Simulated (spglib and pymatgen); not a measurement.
# Ce₃Sn: a form to analyse

Ce3Sn has the cubic space group Pm-3m (No. 221), the Cu3Au type structure, Pearson symbol cP4. Lattice parameters: a = b = c = 4.8708 Å, α = β = γ = 90.00°. Ce on 3c has 8 Ce at 3.444 Å and 6 Ce at 4.871 Å and 4 Sn at 3.444 Å. Sn on 1a sees 12 Ce at 3.444 Å (cuboctahedral). (Neighbours: up to the widest gap in distance over summed covalent radii, below 1.35, at either atom.)

Q: List the strongest reflections for Cu Kα radiation (λ = 1.54184 Å).

A: Simulated powder pattern, Cu Kα, λ = 1.54184 Å (kinematic, ideal powder, no thermal factors, no anomalous dispersion; the 30 strongest lines at most, above 1 %, up to 2θ = 90°):

| 2θ (°) | d (Å) | I/Imax (%) | hkl |
|---|---|---|---|
| 31.82 | 2.812 | 100 | (111) |
| 36.91 | 2.435 | 50 | (200) |
| 53.19 | 1.722 | 35 | (220) |
| 63.33 | 1.469 | 41 | (311) |
| 66.50 | 1.406 | 12 | (222) |
| 78.56 | 1.218 | 5.5 | (400) |
| 87.24 | 1.117 | 17 | (331) |

Coordinates from mp-20735 of the Materials Project (computed, not measured). Worked out with spglib and pymatgen to 0.01 Å.
